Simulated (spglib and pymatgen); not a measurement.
Space group Pnma (No. 62); a = 6.2573 Å, b = 3.6420 Å, c = 6.2588 Å, α = 90.00°, β = 90.00°, γ = 90.00°

| atom | site | symmetry | x | y | z |
|---|---|---|---|---|---|
| Ga | 4c | .m. | 0.1794 | 0.2500 | 0.4242 |
| Au | 4c | .m. | 0.0049 | 0.2500 | 0.8124 |

Do the factor-group analysis of the Γ-point phonons.

Point group mmm, 8 atoms in the primitive cell, 24 modes. Γ = 4Ag + 2B1g + 4B2g + 2B3g + 2Au + 4B1u + 2B2u + 4B3u. Acoustic: B1u + B2u + B3u. IR active: 3B1u + B2u + 3B3u. Raman active: 4Ag + 2B1g + 4B2g + 2B3g. Silent: 2Au. (Labels as in phonopy's character tables, standard setting.)

Coordinates from mp-30379 of the Materials Project (computed, not measured). Worked out with spglib and pymatgen to 0.01 Å.
